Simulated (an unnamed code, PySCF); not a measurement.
Molecule: sum formula BNH, net charge 0, doublet state. It need not be the lowest isomer of its formula. 
Structure (B3LYP-D3(BJ)/def2-TZVP (unnamed code) minimum search):
```xyz
3

B      0.0000     0.0000    -0.8356
N      0.0000     0.0000     0.3981
H      0.0000     0.0000     1.3912
```
Charge 0, spin multiplicity 2.

Wanted: vertical ionisation energy (to the triplet state of charge +1; each state is the SCF solution reached for its spin), in eV. Cores are frozen in the correlated levels unless marked. Open shells are spin-unrestricted. No spin-orbit coupling. No relativistic terms. CBS(X,Y): correlation extrapolated as X^-3; Hartree-Fock from the larger set.

| level | program | vertical ionisation energy (eV) |
|---|---|---|
| PBE/def2-TZVPD | unnamed code | 11.69 |
| B3LYP/def2-TZVPD | unnamed code | 11.60 |
| PBE0/def2-TZVPD | unnamed code | 11.49 |
| BHLYP/def2-TZVPD | unnamed code | 11.20 |
| CAM-B3LYP/def2-TZVPD | unnamed code | 11.58 |
| wB97M-V/def2-TZVPD | unnamed code | 11.52 |
| wB97X-V/def2-TZVPD | unnamed code | 11.52 |
| CCSD/aug-cc-pVDZ | unnamed code | 11.41 |
| CCSD/def2-SVPD | unnamed code | 11.46 |
| CCSD/aug-cc-pVTZ | unnamed code | 11.49 |
| CCSD/def2-TZVPPD | unnamed code | 11.47 |
| CCSD/aug-cc-pVQZ | unnamed code | 11.53 |
| CCSD/def2-QZVPPD | unnamed code | 11.51 |
| CCSD/CBS(aug-cc-pVTZ,aug-cc-pVQZ) | unnamed code | 11.56 |
| CCSD/CBS(def2-TZVPPD,def2-QZVPPD) | unnamed code | 11.55 |
| CCSD(T)/aug-cc-pVDZ | unnamed code | 11.54 |
| CCSD(T)/def2-SVPD | unnamed code | 11.59 |
| CCSD(T)/aug-cc-pVTZ | unnamed code | 11.65 |
| CCSD(T)/def2-QZVPPD | unnamed code | 11.68 |
| CCSD(T)/CBS(def2-TZVPPD,def2-QZVPPD) | unnamed code | 11.72 |
| CCSD(T)/CBS(aug-cc-pVTZ,aug-cc-pVQZ) | unnamed code | 11.73 |

For comparison, minus the highest occupied orbital energy (PySCF): 7.40 eV at TPSS/def2-TZVPD, 9.15 eV at MN15/def2-TZVPD, 9.97 eV at M06-2X/def2-TZVPD.
